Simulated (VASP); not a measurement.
# Hg2Te with PBEsol + D3: from relaxation to properties

Aim: relax Hg2Te, then compute properties on the relaxed cell. The steps: rough relaxation of the start cell, relaxing cell and atoms (PBEsol + D3), single point with fields (PBEsol + D3), bands along the symmetry lines (PBEsol + D3), density of states (PBEsol + D3), core levels (PBEsol + D3), volume scan with PBEsol + D3 and fit for PBEsol + D3. The cell is invented: other elements were put on sites of a known structure type. It may not be a known or stable phase.

Method: PBEsol with D3; plane waves and PAW (Hg, Te); invented cell, in VASP 6.6.1.

The database entry behind the starting cell has ideal inner coordinates that were not refined, so it need not match the best structure at ambient conditions.

### 1. Set-up

Before any relaxation, the start is as follows. Symmetry: P-3m1, No. 164, trigonal system. The conventional cell has a = 4.011 Å, b = 4.011 Å, c = 5.505 Å, α = 90.00°, β = 90.00°, γ = 120.00°. Hg has 3 Te at 2.69 Å nearest. Nearest to Te lie 6 Hg at 2.69 Å. Farther neighbours and most contacts between anions are not listed.

As a file:

```
Hg Te
1.0
     4.01143    0.00000    0.00000
    -2.00571    3.47400    0.00000
     0.00000    0.00000    5.50474
Hg Te
2 1
Direct
  0.33333 0.66667 0.25000
  0.66667 0.33333 0.75000
  0.00000 0.00000 0.00000
```

### 2. Rough relaxation of the start cell

The start is only an estimate, so a cheap relaxation brings it near a minimum before any careful run. PBEsol restores the gradient expansion of exchange and is tuned for the cells of solids. A dispersion term adds the long-range attraction that semilocal functionals lack. D3 makes the C6 coefficients depend on coordination; zero damping switches the term off at short range.

Input file INCAR:

```
SYSTEM = Hg2Te
PREC = Normal
ENCUT = 400
EDIFF = 1E-05
NELM = 60
ISMEAR = 1
SIGMA = 0.2
LREAL = .FALSE.
ALGO = Fast
GGA = PS
IVDW = 11
NBANDS = 21
LORBIT = 11
LWAVE = .FALSE.
LCHARG = .FALSE.
IBRION = 2
NSW = 40
ISIF = 3
EDIFFG = -0.04
```

Input file POSCAR:

```
Hg2Te
1.0
    4.0114282200      0.0000000000      0.0000000000
   -2.0057141100      3.4739987500      0.0000000000
    0.0000000000      0.0000000000      5.5047411500
Hg Te
2 1
Direct
    0.3333333300      0.6666666700      0.2500000000
    0.6666666700      0.3333333300      0.7500000000
    0.0000000000      0.0000000000      0.0000000000
```

Input file KPOINTS:

```
Automatic mesh
0
Gamma
5 5 3
0 0 0
```

Potentials, in the order of the species: Hg and Te (PBE family, release 64).

Launch:

```console
$ mpirun -np 1 vasp_std
```

The log of the run:

```text
[banner, memory and clock lines left out]
running    1 mpi-ranks, on    1 nodes
 distrk:  each k-point on    1 cores,    1 groups
 distr:  one band on    1 cores,    1 groups

 POSCAR found type information on POSCAR HgTe
 POSCAR found :  2 types and       3 ions
|                                                                             |
|               ----> ADVICE to this user running VASP <----                  |
|                                                                             |
|     You enforced a specific xc type in the INCAR file but a different       |
|     [... a line on the potential file left out ...]
|     I HOPE YOU KNOW WHAT YOU ARE DOING!                                     |
|                                                                             |

 LDA part: xc-table for (Slater+PW92), standard interpolation
 POSCAR, INCAR and KPOINTS ok, starting setup
 FFT: planning ... GRIDC
 FFT: planning ... GRID_SOFT
 FFT: planning ... GRID
 WAVECAR not read
 entering main loop
       N       E                     dE             d eps       ncg     rms          rms(c)
DAV:   1     0.178295159136E+03    0.17830E+03   -0.12156E+04   512   0.104E+03
DAV:   2     0.258390546300E+01   -0.17571E+03   -0.16861E+03   559   0.293E+02
DAV:   3    -0.331017186351E+01   -0.58941E+01   -0.58571E+01   584   0.547E+01
DAV:   4    -0.334883555914E+01   -0.38664E-01   -0.38616E-01   544   0.434E+00
DAV:   5    -0.334930292825E+01   -0.46737E-03   -0.46736E-03   599   0.496E-01    0.152E+01
RMM:   6    -0.307154548222E+01    0.27776E+00   -0.68234E-01   504   0.579E+00    0.979E+00
RMM:   7    -0.305309556868E+01    0.18450E-01   -0.15611E-01   504   0.180E+00    0.180E+00
RMM:   8    -0.304752971929E+01    0.55658E-02   -0.24446E-02   504   0.132E+00    0.245E-01
RMM:   9    -0.304754469773E+01   -0.14978E-04   -0.13888E-03   504   0.299E-01    0.813E-02
RMM:  10    -0.304756995093E+01   -0.25253E-04   -0.26842E-04   509   0.140E-01    0.510E-02
RMM:  11    -0.304757146154E+01   -0.15106E-05   -0.42183E-05   404   0.528E-02
   1 F= -.41461759E+01 E0= -.41483393E+01  d E =-.414618E+01
 curvature:   0.00 expect dE= 0.000E+00 dE for cont linesearch  0.000E+00
 trial: gam= 0.00000 g(F)=  0.840E+00 g(S)=  0.254E+01 ort = 0.000E+00 (trialstep = 0.100E+01)
 search vector abs. value=  0.338E+01
 bond charge predicted
       N       E                     dE             d eps       ncg     rms          rms(c)
DAV:   1    -0.295148661999E+02   -0.26467E+02   -0.11013E+03   504   0.307E+02    0.113E+02
RMM:   2    -0.808029017248E+01    0.21435E+02   -0.75689E+01   504   0.871E+01    0.392E+01
RMM:   3    -0.530801272592E+01    0.27723E+01   -0.48359E+00   504   0.182E+01    0.358E+01
RMM:   4    -0.400148443205E+01    0.13065E+01   -0.25106E+00   504   0.920E+00    0.113E+01
RMM:   5    -0.395848197864E+01    0.43002E-01   -0.22642E-01   504   0.303E+00    0.365E+00
RMM:   6    -0.395362126313E+01    0.48607E-02   -0.40098E-02   505   0.131E+00    0.118E+00
RMM:   7    -0.395389104391E+01   -0.26978E-03   -0.86758E-03   505   0.869E-01    0.352E-01
RMM:   8    -0.395395569529E+01   -0.64651E-04   -0.13725E-03   505   0.236E-01    0.103E-01
RMM:   9    -0.395398724165E+01   -0.31546E-04   -0.19189E-04   509   0.101E-01    0.330E-02
RMM:  10    -0.395399110599E+01   -0.38643E-05   -0.52676E-05   462   0.564E-02
   2 F= -.47353652E+01 E0= -.47342324E+01  d E =-.589189E+00
[... from here on, the cycles between the ionic steps are left out ...]
   3 F= -.49935065E+01 E0= -.49929130E+01  d E =-.847331E+00
   4 F= -.49935031E+01 E0= -.49929525E+01  d E =-.847327E+00
   5 F= -.50757801E+01 E0= -.50732132E+01  d E =-.822770E-01
   6 F= -.53393624E+01 E0= -.53359053E+01  d E =-.345859E+00
   7 F= -.56053358E+01 E0= -.56066798E+01  d E =-.611833E+00
   8 F= -.56157455E+01 E0= -.56175629E+01  d E =-.622242E+00
   9 F= -.56228618E+01 E0= -.56261192E+01  d E =-.629359E+00
  10 F= -.56644230E+01 E0= -.56671897E+01  d E =-.415612E-01
  11 F= -.56973895E+01 E0= -.56986587E+01  d E =-.745276E-01
  12 F= -.56977092E+01 E0= -.56989504E+01  d E =-.748473E-01
  13 F= -.57138254E+01 E0= -.57153552E+01  d E =-.161163E-01
  14 F= -.57213737E+01 E0= -.57244257E+01  d E =-.236645E-01
  15 F= -.57213368E+01 E0= -.57243567E+01  d E =-.236276E-01
  16 F= -.57213689E+01 E0= -.57244034E+01  d E =-.236598E-01
  17 F= -.57225061E+01 E0= -.57255240E+01  d E =-.113721E-02
  18 F= -.57252400E+01 E0= -.57282027E+01  d E =-.387111E-02
 curvature:  -1.03 expect dE=-0.130E-02 dE for cont linesearch -0.128E-02
 ZBRENT: increasing intervall
 opt :   3.7322  next Energy=    -5.727685 (dE=-0.632E-02)
 bond charge predicted
       N       E                     dE             d eps       ncg     rms          rms(c)
DAV:   1    -0.465313168155E+01   -0.16523E-01   -0.45441E+00   539   0.133E+01    0.745E-01
RMM:   2    -0.464191029407E+01    0.11221E-01   -0.27148E-02   504   0.129E+00    0.412E-01
RMM:   3    -0.463799725036E+01    0.39130E-02   -0.41920E-03   504   0.446E-01    0.181E-01
RMM:   4    -0.463738199134E+01    0.61526E-03   -0.92340E-04   504   0.210E-01    0.621E-02
RMM:   5    -0.463738492509E+01   -0.29338E-05   -0.56370E-05   457   0.590E-02
  19 F= -.57278534E+01 E0= -.57309470E+01  d E =-.648444E-02
 curvature:  -1.98 expect dE=-0.636E-03 dE for cont linesearch -0.620E-04
 trial: gam=-0.01701 g(F)=  0.180E-04 g(S)=  0.304E-03 ort = 0.317E-03 (trialstep = 0.105E+01)
 search vector abs. value=  0.312E-03
 reached required accuracy - stopping structural energy minimisation
```

The job ended after 44 s (1 MPI rank of Intel Xeon 6975P-C (Granite Rapids), shared host; peak memory 0.15 GiB).

The logs omit lines about the potential files and the build; timing stands in the text.

From OUTCAR (step 2):

```text
ion  position               nearest neighbor table
   1  0.333  0.667  0.250-   3 2.69   3 2.69   3 2.69   2 3.60   2 3.60   2 3.60   2 3.60   2 3.60
                             2 3.60
   2  0.667  0.333  0.750-   3 2.69   3 2.69   3 2.69   1 3.60   1 3.60   1 3.60   1 3.60   1 3.60
                             1 3.60
   3  0.000  0.000  0.000-   1 2.69   2 2.69   2 2.69   1 2.69   2 2.69   1 2.69

  LATTYP: Found a hexagonal cell.
 ALAT       =     4.0114282200
 C/A-ratio  =     1.3722646519

 Subroutine GETGRP returns: Found 12 space group operations
 (whereof 12 operations were pure point group operations)

The static configuration has the point symmetry D_3d.

 Found     12 irreducible k-points:

   k-points           NKPTS =     12   k-points in BZ     NKDIM =     12   number of bands    NBANDS=     21

   dimension x,y,z NGX =    20 NGY =   20 NGZ =   28
   dimension x,y,z NGXF=    40 NGYF=   40 NGZF=   56

   ENCUT  =  400.0 eV  29.40 Ry    5.42 a.u.   6.54  6.54  8.98*2*pi/ulx,y,z

   NELECT =      30.0000    total number of electrons

 k-points in reciprocal lattice and weights: Automatic mesh
   0.00000000  0.00000000  0.00000000       0.013
   0.20000000 -0.00000000  0.00000000       0.080
   0.40000000  0.00000000  0.00000000       0.080
   0.20000000  0.20000000  0.00000000       0.080
   0.40000000  0.20000000  0.00000000       0.080
   0.00000000  0.00000000  0.33333333       0.027
   0.20000000 -0.00000000  0.33333333       0.080
   0.00000000  0.20000000  0.33333333       0.080
   0.40000000  0.00000000  0.33333333       0.080
   0.00000000  0.40000000  0.33333333       0.080
   0.20000000  0.20000000  0.33333333       0.160
   0.40000000  0.20000000  0.33333333       0.160

 Edisp (eV)   -1.08863

 average (electrostatic) potential at core
       1 -38.8142       2 -38.8142       3 -89.9707

 E-fermi :   4.7389

 k-point     1 :       0.0000    0.0000    0.0000
  band No.  band energies     occupation
    ...
     11      -1.9639      2.00000
     12      -0.1988      2.00000
     13       1.4233      2.00000
     14       3.9517      2.00000
     15       3.9517      2.00000
     16       7.3311     -0.00000
     17       7.4834     -0.00000
     18       7.4834     -0.00000
     19       8.0692     -0.00000
     20      12.0470      0.00000
    ...

 k-point     2 :       0.2000   -0.0000    0.0000
  band No.  band energies     occupation
    ...
     11      -1.9036      2.00000
     12       0.1270      2.00000
     13       1.6480      2.00000
     14       2.8940      2.00000
     15       3.0817      2.00000
     16       5.4848     -0.00000
     17       8.5915     -0.00000
     18       8.6829     -0.00000
     19       9.8122      0.00000
     20      11.9785      0.00000
    ...

 k-point     3 :       0.4000    0.0000    0.0000
  band No.  band energies     occupation
    ...
     11      -1.8011      2.00000
     12      -1.1186      2.00000
     13       2.0238      2.00000
     14       2.1830      2.00000
     15       3.2405      2.00000
     16       4.8713      0.10817
     17       7.3367     -0.00000
     18      10.0574      0.00000
     19      10.3546      0.00000
     20      11.3521      0.00000
    ...

 Edisp (eV)   -1.09047

  Total       0.05174     0.05174     0.11643     0.00000     0.00000     0.00000
  in kB       1.09298     1.09298     2.45932     0.00000     0.00000     0.00000
  external pressure =        1.55 kB  Pullay stress =        0.00 kB

  energy-cutoff  :      400.00
  volume of cell :       75.85
      direct lattice vectors                 reciprocal lattice vectors
     4.389702156  0.000000000  0.000000000     0.227805889  0.131523791  0.000000000
    -2.194851078  3.801593590  0.000000000    -0.000000000  0.263047582  0.000000000
     0.000000000 -0.000000000  4.545272151    -0.000000000 -0.000000000  0.220008828

 POSITION                                       TOTAL-FORCE (eV/Angst)
 -----------------------------------------------------------------------------------
     -0.00000      2.53440      1.53994         0.000000     -0.000000      0.013662
      2.19485      1.26720      3.00533        -0.000000      0.000000     -0.013662
     -0.00000      0.00000      0.00000        -0.000000      0.000000      0.000000
 -----------------------------------------------------------------------------------
    total drift:                                0.000000      0.000000      0.000000

  FREE ENERGIE OF THE ION-ELECTRON SYSTEM (eV)
  ---------------------------------------------------
  free  energy   TOTEN  =        -5.7278533768 eV

  energy  without entropy=       -5.7371341290  energy(sigma->0) =       -5.73094696

 reached required accuracy - stopping structural energy minimisation

 total charge
# of ion       s       p       d       tot
------------------------------------------
    1        0.836   0.334   9.319  10.490
    2        0.836   0.334   9.319  10.490
    3        1.404   1.884   0.046   3.334
--------------------------------------------------
tot          3.077   2.552  18.684  24.313

[... 3 further parts left out ...]
```

CONTCAR:

```
Hg2Te
   1.00000000000000
     4.3897021562191627    0.0000000000000000    0.0000000000000000
    -2.1948510781095814    3.8015935900624127    0.0000000000000000
     0.0000000000000000   -0.0000000000000000    4.5452721513137719
  Hg              Te
     2     1
Direct
     0.3333333300000021    0.6666666699999979    0.3388012750111493
     0.6666666699999979    0.3333333300000021    0.6611987249888509
     0.0000000000000000    0.0000000000000000    0.0000000000000000
```

The k-mesh is coarse for a metal. This relaxation is a rough one on cheap settings, only to bring the start near its minimum. The PAW data sets were made with PBE, which is usual practice but a small mismatch for other functionals. The run keeps the 12 symmetry operations of its start, so it cannot find a distortion of lower symmetry.

Step by step:

| step | energy less that of the first step (eV) | largest force (eV/Å) | pressure (GPa) | volume (Å³) |
| --- | --- | --- | --- | --- |
| 1 | 0.0000 | 2.9500 | 14.72 | 76.71 |
| 2 | -0.5892 | 0.1283 | -5.28 | 105.76 |
| 3 | -0.8473 | 0.6392 | -1.50 | 92.74 |
| 4 | -0.8473 | 0.6664 | -1.12 | 92.40 |
| 5 | -0.9296 | 0.7337 | -1.16 | 90.26 |
| 6 | -1.1932 | 0.9515 | -0.98 | 83.83 |
| 7 | -1.4592 | 0.5469 | 6.25 | 70.95 |
| 8 | -1.4696 | 0.7800 | 2.95 | 74.22 |
| 9 | -1.4767 | 0.6718 | 4.54 | 72.57 |
| 10 | -1.5182 | 0.4543 | 3.70 | 72.91 |
| 11 | -1.5512 | 0.1383 | 2.59 | 73.45 |
| 12 | -1.5515 | 0.1041 | 2.48 | 73.52 |
| 13 | -1.5676 | 0.1215 | 1.46 | 74.57 |
| 14 | -1.5752 | 0.1286 | -0.25 | 76.37 |
| 15 | -1.5752 | 0.1258 | 0.03 | 76.23 |
| 16 | -1.5752 | 0.1272 | -0.04 | 76.30 |
| 17 | -1.5763 | 0.1163 | -0.05 | 76.26 |
| 18 | -1.5791 | 0.0840 | 0.01 | 76.12 |
| 19 | -1.5817 | 0.0137 | 0.15 | 75.85 |

| cell as run | before | after | change |
| --- | --- | --- | --- |
| a (Å) | 4.011 | 4.390 | +9.4 % |
| b (Å) | 4.011 | 4.390 | +9.4 % |
| c (Å) | 5.505 | 4.545 | -17.4 % |
| volume (Å³/atom) | 25.57 | 25.28 | -1.1 % |

The atoms that moved most (Å, as changes of fractional coordinates times the final cell):

```
atom     dx     dy      dz  length
 Hg1  0.000  0.000   0.404   0.404
 Hg2  0.000  0.000  -0.404   0.404
```

Final coordinates:

```
Hg Te
1.0
     4.38970    0.00000    0.00000
    -2.19485    3.80159    0.00000
     0.00000    0.00000    4.54527
Hg Te
2 1
Cartesian
  0.0000 2.5344 1.5399
  2.1949 1.2672 3.0053
  0.0000 0.0000 0.0000
```

Numbers from this step:

```yaml
electrons: 30
bands: 21
irreducible_k_points: 12
symmetry_operations: 12
free_energy_toten: -5.728 eV
energy_at_zero_smearing: -5.731 eV
fermi_energy: 4.739 eV
pressure: 0.1548 GPa
metallic: yes
scf_cycles_over_all_ionic_steps: 126
```

It ends with a largest force of 0.014 eV/Å and a pressure of 0.15 GPa.

[end of part 1 of 5]

[Lines on the potential files, build, host, timing and source positions are cut from VASP's logs without a mark.]

[Logs are printed without paths, hosts, clocks, repeated set-up lines and the standing remarks that a program may print on its own settings, such as how far it seeks lower states.]

[Hosts, paths, dates, database ids (printed as entryN), source tags and the programs' standing remarks are cut or masked in the printed files.]

[A measured line is paired with the nearest computed mode of its activity, which favours agreement.]

[In band tables of VASP the shares of atoms and orbitals are scaled to a sum of 1 inside the atoms' spheres.]
